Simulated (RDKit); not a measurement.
Job for RDKit: MMFF94 on C4H11N (SMILES CCCCN).

```python
from rdkit import Chem
from rdkit.Chem import AllChem, rdDetermineBonds

blocks = [
'''16

C    -1.79690088   -0.10076525    0.53272454
C    -0.77586712    0.87377753   -0.05139468
C     0.24894569    0.21906069   -0.98048223
C     1.15172672   -0.82766082   -0.31524217
N     1.98288028   -0.36078082    0.79341121
H    -1.32619194   -0.85022072    1.17184336
H    -2.32750556   -0.63336299   -0.26050288
H    -2.53990239    0.42319364    1.13652141
H    -1.30198575    1.65476041   -0.60696282
H    -0.25474216    1.38953898    0.76138730
H    -0.27620162   -0.25669528   -1.81684242
H     0.88306479    0.99786266   -1.41825867
H     1.81594597   -1.25053592   -1.07334388
H     0.54917354   -1.66096697    0.05360390
H     1.41222832   -0.04274599    1.56749529
H     2.55533212    0.42554088    0.50604273
''',
]
mol = None
for b in blocks:
    f = Chem.MolFromXYZBlock(b)
    rdDetermineBonds.DetermineBonds(f, charge=0)
    mol = f if mol is None else Chem.CombineMols(mol, f)
Chem.SanitizeMol(mol)
print(Chem.MolToSmiles(Chem.RemoveHs(mol)))
ff = AllChem.MMFFGetMoleculeForceField(mol, AllChem.MMFFGetMoleculeProperties(mol), nonBondedThresh=100.0, ignoreInterfragInteractions=False)
e = ff.CalcEnergy()
print(f'MMFF94 energy {e:.6f} kcal/mol')
```

Program output:

```
CCCCN
MMFF94 energy -4.283060 kcal/mol
```

The run finished.

Cost: around 0.04 core-seconds (rough).
